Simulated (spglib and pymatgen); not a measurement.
ZrV₂ in P6₃/mmc

```cif
data_V8Zr4
_chemical_formula_sum 'Zr4 V8'
_space_group_name_H-M_alt 'P63/mmc'
_space_group_IT_number 194
_space_group_name_Hall '-P 6c 2c'
_cell_length_a 5.20819
_cell_length_b 5.20819
_cell_length_c 8.45714
_cell_angle_alpha 90.000
_cell_angle_beta 90.000
_cell_angle_gamma 120.000
loop_
_atom_site_label
_atom_site_type_symbol
_atom_site_symmetry_multiplicity
_atom_site_Wyckoff_symbol
_atom_site_fract_x
_atom_site_fract_y
_atom_site_fract_z
_atom_site_occupancy
Zr1 Zr 4 f 0.33333 0.66667 0.06406 1
V1 V 2 a 0.00000 0.00000 0.00000 1
V2 V 6 h 0.33766 0.16883 0.25000 1
```

Problem. Do the factor-group analysis of the Γ-point phonons.

Solution. Point group 6/mmm, 12 atoms in the primitive cell, 36 modes. Γ = 2A1g + A2g + 2B1g + 2E1g + 3E2g + 3A2u + B1u + 3B2u + 4E1u + 3E2u. Acoustic: A2u + E1u. IR active: 2A2u + 3E1u. Raman active: 2A1g + 2E1g + 3E2g. Silent: A2g + 2B1g + B1u + 3B2u + 3E2u. (Labels as in phonopy's character tables, standard setting.)

Coordinates from mp-1103264 of the Materials Project (computed, not measured). (spglib and pymatgen; tolerance 0.01 Å.)
